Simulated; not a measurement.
# A self-consistent single point of the (111) slab of Mo (cut from a parent of space group no. 229; 12 atoms in the cell) with the program

Computed with PBE, PAW files (plane waves).

This input was run:

Input for the program:
```yaml
# Mo
crystal:
  lattice:
    - [4.40308800, 0.00000000, 0.00000000]
    - [2.20154500, 3.81318600, 0.00000000]
    - [0.00000000, 0.00000000, 20.05860000]
  atoms:
    - { symbol: Mo, position_ang: [4.95347475, 2.85988950, 5.91439856] }
    - { symbol: Mo, position_ang: [2.75193262, 1.58882877, 5.00000722] }
    - { symbol: Mo, position_ang: [2.75193262, 1.58882877, 7.74330159] }
    - { symbol: Mo, position_ang: [0.55038388, 0.31776423, 6.82889019] }
    - { symbol: Mo, position_ang: [0.55038388, 0.31776423, 9.57210433] }
    - { symbol: Mo, position_ang: [4.95347475, 2.85988950, 8.65769293] }
    - { symbol: Mo, position_ang: [4.95347475, 2.85988950, 11.40090707] }
    - { symbol: Mo, position_ang: [2.75193262, 1.58882877, 10.48649567] }
    - { symbol: Mo, position_ang: [2.75193262, 1.58882877, 13.22970981] }
    - { symbol: Mo, position_ang: [0.55038388, 0.31776423, 12.31529841] }
    - { symbol: Mo, position_ang: [0.55038388, 0.31776423, 15.05859278] }
    - { symbol: Mo, position_ang: [4.95347475, 2.85988950, 14.14420144] }
kpoints:
  mp_grid: { grid: [7, 7, 1] }
hamiltonian:
  xc: pbe
  pseudopotentials: { paw: { folder: ./paw }, kind: paw }
efield:
  axis: 3
  dipole_correction: true
scf:
  occupations: { method: gaussian, width: 0.01 Ry }
output:
  forces: true
  eigenvalues: true
```

Log, with long lists cut:

```
WARN the atoms were moved onto the symmetric positions of the space group found under crystal.symmetry.tolerance 1.0e-5 (fractional …
WARN basis.ecutwfc = 420 eV, the default
WARN dft: RAYON_NUM_THREADS=1 ignored (pool sized by the plan → 1); use --threads N
Pseudopotentials: kind: paw
Pseudopotential: Mo, paw, valence charge 14
Crystal: 12 atoms, lattice volume = 336.780 Å³
Basis set: ecut = 420 eV, 6637 PW (Γ), exchange–correlation on 60×60×270 points (8 copies of the dense FFT grid, shifted against one another)
Bands: 101, of which v1, the nominal top of the filled ones, is band 84 counted from 1 (83 counted from 0)
Symmetry: 6 space group operations
k-points: 8 of 49 (time reversal used)
Initial density: superposition of atomic densities (neutral atoms: chi_scale 0, normalization atom)
Initial wavefunctions: pseudopotential atomic-orbital guess
Eigensolver: davidson
Functional: x = pbe(κ = 0.804, μ = 0.2195149727645171), c = pbe(β = 0.06672455060314922)
SCF iter   1: F=—  HF=-59476.205954 eV  |F-HF|=—  |Δ(HF+E_count)|=         —  Δρ=8.16e-2  dr2=1.07e2  ethr=3.10e-3  p=0.000 e·Å  D=1.04e-13 V/Å  ΔV_dip=-0.00 eV  dr2_dipole=1.78e-9  V_vac-E_F(+/−)=6.15/6.15 eV  ⟨swp⟩=8.1  Hψ=3715  notcnv=0
all-band conjugate gradients solve this SCF's bands
efield: sawtooth ramp at fractional position 0.9500 (placed from the atoms, in the widest stretch of the axis that holds none …
preconditioner: auto → LDOS
SCF iter   2: F=—  HF=-59471.578079 eV  |F-HF|=—  |Δ(HF+E_count)|=    4.63e0  Δρ=6.47e-2  dr2=8.80e1  ethr=3.10e-3  p=-0.000 e·Å  D=-1.62e-4 V/Å  ΔV_dip=0.00 eV  dr2_dipole=7.00e-4  V_vac-E_F(+/−)=2.42/2.42 eV  ⟨swp⟩=4.5  Hψ=2128  notcnv=0  defer=49
   [... lines left out ...]
SCF iter  13: F=-59465.641780 eV  HF=-59465.641780 eV  |F-HF|=6.08e-9  |Δ(HF+E_count)|=   7.55e-9  Δρ=1.27e-6  dr2=1.07e-8  ethr=5.95e-11  p=-0.000 e·Å  D=-3.58e-7 V/Å  ΔV_dip=0.00 eV  dr2_dipole=1.30e-10  V_vac-E_F(+/−)=3.78/3.78 eV  ⟨swp⟩=15.2  [...]
WARN: efield: at this solve's end the planar-averaged density reaches 7.41e-4 e/Å³ inside the ramp window [0.9001, 0.0999] (bound 1e-5 e/Å³) …
SCF 1 converged in 13 iterations: F = -59465.641780 eV  dr2 = 1.07e-8
SCF converged after 13 iterations
Free energy (F): -59465.641780 eV
Harris-Foulkes:  -59465.641780 eV  (|F-HF|=6.08e-9)
Internal energy: -59465.526540 eV  (E = F + TS)
E sigma→0 (E₀):  -59465.584160 eV
Entropy (-TS):   -0.115241 eV (-9.603 meV/atom)
Fermi energy:    10.096902 eV
Dipole field:    D = 0.000011 V/Å  (p = 0.000021 e·Å, saw-weighted, corrected)
Work function:   Φ+ = withheld (plateau slope 7.4e-2 eV/Å)   Φ− = withheld (plateau slope 5.4e-2 eV/Å)
Levels:          The Fermi level and band energies are counted from a zero that moves with the ramp; work functions are not
Vacuum region:   at the solve's end the planar-averaged density reaches 7.41e-4 e/Å³ inside the ramp window [0.9001, 0.0999] (bound 1e-5 e/Å³)
--- Per-component energies (eV) ---
  E_band       = -2479.530549
  E_kinetic    = 5057.401783
  E_local      = -113144.942654  (includes V_loc(G=0)·N_el)
  E_nonlocal   = 1786.313108
  E_hartree    = 54183.756629
  E_xc         = -2106.714295
  E_vxc        = -2625.515990  (∫ρ·V_xc dr)
  E_paw        = -38543.939810  (= ΣΔE_a)
  E_vpaw       = -1920.299638  (= ΣTr[D̂ρ^β])
  E_aug_tail   = 0.000612  (compensation charges beyond the density's cutoff)
  E_efield     = 0.000000  (sawtooth field / dipole correction)
  E_vefield    = 0.000000  (∫n·V_field dr)
  E_ewald      = 33302.598088
  E_smearing   = -0.115241  (= −TS)
  E_closure    = 0.000000  (closes the sum)
  Σ components = -59465.641780   (vs F -59465.641780, Δ=0.00e0)
--- Forces (eV/Å), atoms counted from 1 ---
  atom   1  Mo    -0.00000000    -0.00000000    -0.28035407
  atom   2  Mo     0.00000000     0.00000000     1.93448223
  atom   3  Mo    -0.00000000    -0.00000000    -1.07009651
  atom   4  Mo    -0.00000000    -0.00000000    -0.86317331
  atom   5  Mo     0.00000000     0.00000000    -0.09945304
  atom   6  Mo     0.00000000    -0.00000000    -0.30091161
  atom   7  Mo     0.00000000     0.00000000     0.30091025
  atom   8  Mo    -0.00000000    -0.00000000     0.09945058
  atom   9  Mo     0.00000000     0.00000000     0.86317113
  atom  10  Mo     0.00000000     0.00000000     1.07009712
  atom  11  Mo    -0.00000000    -0.00000000    -1.93447875
  atom  12  Mo     0.00000000     0.00000000     0.28035182
  max |Σ_I F_I| component: 4.17e-6 eV/Å
--- Band table (eV; the first three rows and the last of 8) ---
  k-point 0: bands = ["-51.1607", "-51.0977", "-50.9851", "-50.9224", "-50.8786", "-50.8577", "-50.8272", "-50.7609", "-50.7444", "-50.7154", "-50.5790", "-50.5784", "-25.4833", "-25.4833", "-25.4583", "-25.4583", "-25.4369", "-25.4369", "-25.4036", [...]
  k-point 1: bands = ["-51.1429", "-51.0826", "-50.9752", "-50.9186", "-50.8810", "-50.8647", "-50.8360", "-50.7635", "-50.7453", "-50.7253", "-50.5874", "-50.5869", "-25.6257", "-25.5803", "-25.5269", "-25.4996", "-25.4723", "-25.4312", "-25.3863", [...]
  k-point 2: bands = ["-51.0941", "-51.0418", "-50.9515", "-50.9130", "-50.8946", "-50.8780", "-50.8603", "-50.7802", "-50.7441", "-50.7394", "-50.6085", "-50.6081", "-25.7593", "-25.6550", "-25.6282", "-25.5905", "-25.4979", "-25.4586", "-25.4263", [...]
  k-point 7: bands = ["-50.9956", "-50.9634", "-50.9449", "-50.9317", "-50.9156", "-50.9074", "-50.8736", "-50.8395", "-50.7354", "-50.7345", "-50.6385", "-50.6385", "-25.6898", "-25.6862", "-25.6244", "-25.6096", "-25.6085", "-25.5723", "-25.5452", [...]
```

The run converged in 13 iterations.

The starting cell comes from a database of computed structures (which also holds hypothetical and non-ambient phases and stackings), without a prior relaxation at this level. The slab is cut from that crystal, and its faces are unrelaxed. Its lattice was rescaled in the plane by a random factor within 2.5 % of one. Spin polarisation is off. Forces in this geometry exceed 1 eV/Å.
